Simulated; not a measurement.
One thermal frame of composition TiAl, cell Ti24Al24, held well above this temperature first [in the run: it was liquid; mean temperature 2159 K (target 2160 K); density 3.11 g/cm³, volume +17 % from the start cell's; mean pressure -1.9 GPa against a target of 0], 2160 K, computed (plane waves, PAW) at several levels on the same positions and k-sampling (one point, (1/4, 1/4, 1/4)); no spin polarisation or spin-orbit coupling.

The frame comes from MD with PBE. The base level is PBE (cutoff 420 eV), whose static pressure on this k-sampling is -4.1 GPa. On the run's last frame a denser k-mesh moved the forces by 0.035 eV/Å rms, the static pressure by 0.02 GPa and the free energy by 1 meV/atom, which is about how far such values are converged. That check is the base level's. Differences between levels on one k-sampling err less than the absolute values. Cutoffs of the other levels: 500 eV for r2SCAN, the files' default (420 eV for most) otherwise. Volume per atom 19.96 Å³.

```json
[
 {"level": "PBE", "static pressure less the base's (GPa)": "0", "rms force change from the base (eV/Å)": "0", "cost": "(base)"},
 {"level": "r2SCAN", "static pressure less the base's (GPa)": "-1.3", "rms force change from the base (eV/Å)": "0.05", "cost": "very roughly 4 core-minutes"},
 {"level": "PBEsol", "static pressure less the base's (GPa)": "-2.3", "rms force change from the base (eV/Å)": "0.04", "cost": "roughly 50 core-seconds"},
 {"level": "LDA", "static pressure less the base's (GPa)": "-4.6", "rms force change from the base (eV/Å)": "0.11", "cost": "roughly 50 core-seconds"}
]
```

The program is a first-principles code.
